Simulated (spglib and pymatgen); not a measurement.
AlGa3N4: one structure

AlGa₃N₄: cubic, a = 4.4717 Å, b = 4.4717 Å, c = 4.4717 Å, α = 90.00°, β = 90.00°, γ = 90.00°.

Give the spacings of the planes (212) and (1 -1 2) and the angle between them.

d(212) = 1.491 Å, d(1 -1 2) = 1.826 Å, angle between normals 47.1°; both lie in the zone [4 -2 -3].

Compute d for (223) and (130) and their interplanar angle.

d(223) = 1.085 Å, d(130) = 1.414 Å, angle between normals 52.2°; both lie in the zone [-9 3 4].

Give the spacings of the planes (2 -1 2) and (012) and the angle between them.

d(2 -1 2) = 1.491 Å, d(012) = 2.000 Å, angle between normals 63.4°; both lie in the zone [-2 -2 1].

Structure: Materials Project mp-1019508, relaxed with DFT. By spglib and pymatgen, symprec 0.01 Å.
